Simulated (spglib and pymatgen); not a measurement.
RbLuS2 in R-3m

Space group R-3m, hexagonal axes (No. 166); a = b = 3.9671 Å, c = 22.8898 Å, α = β = 90.00°, γ = 120.00°

```csv
atom,site,symmetry,x,y,z
Rb,3a,-3m,0.0000,0.0000,0.0000
Lu,3b,-3m,0.0000,0.0000,0.5000
S,6c,3m,0.0000,0.0000,0.2296
```

Expand the sites to the full conventional cell.

12 atoms, in fractional coordinates:

```csv
atom,x,y,z
Rb,0.0000,0.0000,0.0000
Rb,0.3333,0.6667,0.6667
Rb,0.6667,0.3333,0.3333
Lu,0.0000,0.0000,0.5000
Lu,0.3333,0.6667,0.1667
Lu,0.6667,0.3333,0.8333
S,0.0000,0.0000,0.2296
S,0.0000,0.0000,0.7704
S,0.3333,0.6667,0.4371
S,0.3333,0.6667,0.8963
S,0.6667,0.3333,0.1037
S,0.6667,0.3333,0.5629
```

Structure: Materials Project mp-9370, relaxed with DFT. By spglib and pymatgen, symprec 0.01 Å.
